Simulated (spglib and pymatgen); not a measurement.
Space group P6₃/mcm (No. 193); a = b = 5.796 Å, c = 14.561 Å, α = β = 90.00°, γ = 120.00°

```tsv
atom	site	symmetry	x	y	z
Ta	4c	-6..	0.3333	0.6667	0.2500
Ta	2a	-62m	0.0000	0.0000	0.2500
Sn	2b	-3.m	0.0000	0.0000	0.0000
S	12k	..m	0.3356	0.3356	0.6434
```

Q: Describe the stacking of atomic layers parallel to (100) and the surface mesh of an ideal cut.

A: Surface mesh 5.796 Å × 14.561 Å, angle 90.0°, area 84.39 Å². The stacking repeats (up to a lateral shift) every 5.019 Å. Layers (atoms within 0.1 Å grouped), per mesh:

```csv
layer,height (Å),atoms,gap to next (Å)
1,0.01,Ta2 S4,1.66
2,1.67,S4 Ta2,1.68
3,3.35,S4 Sn2 Ta2,1.68
```

The structure is the DFT-relaxed one (GGA, GGA+U or r2SCAN) of Materials Project entry mp-9132. Worked out with spglib and pymatgen to 0.01 Å.
